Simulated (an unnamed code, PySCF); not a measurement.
Species: C5H11O, charge 0, multiplicity 2. It need not be the lowest isomer of its formula. SMILES: [CH2]CC(O)CC
Structure (B3LYP-D3(BJ)/def2-TZVP (unnamed code) minimum search):
```
C
H 1 1.0937
O 1 1.4295 2 103.99
H 3 0.9650 1 108.15 2 178.67
C 1 1.5268 2 109.09 3 -119.09
H 5 1.0942 1 108.55 2 -67.19
H 5 1.0970 6 106.16 1 116.40
C 5 1.5249 6 109.99 7 119.04
H 8 1.0900 5 110.89 6 179.29
H 8 1.0912 9 108.33 5 -122.27
H 8 1.0925 9 107.62 10 -116.32
C 1 1.5321 2 108.72 3 118.37
H 12 1.0954 1 109.20 2 66.75
H 12 1.1057 13 104.83 1 -114.91
C 12 1.4829 13 110.50 14 -119.12
H 15 1.0804 12 120.11 13 -151.46
H 15 1.0808 16 118.71 12 173.15
```
Charge 0, spin multiplicity 2.


Property: enthalpy of formation at 298 K (from the atomisation energy, B3LYP-D3(BJ)/def2-TZVP harmonic zero-point and thermal terms from PySCF, and the atoms' enthalpies of formation in the G2/97 table; no spin-orbit terms, and no core term in the frozen-core levels), in kcal/mol. Correlated levels leave the core frozen unless marked. UHF or UKS for open shells. No spin-orbit coupling. Non-relativistic unless marked X2C. The coupled-cluster limit lacks core correlation, which all-electron functionals hold. CBS(X,Y): correlation extrapolated as X^-3; Hartree-Fock from the larger set. The bracket is a focal-point correction in the basis named.

| level | program | enthalpy of formation at 298 K (kcal/mol) |
|---|---|---|
| HF/STO-3G | unnamed code | 119.6 |

Question: What does RI-MP2/CBS(cc-pVTZ,cc-pVQZ)+[CCSD(T)-MP2]/cc-pVTZ (unnamed code) give?

Answer: -24.7 kcal/mol
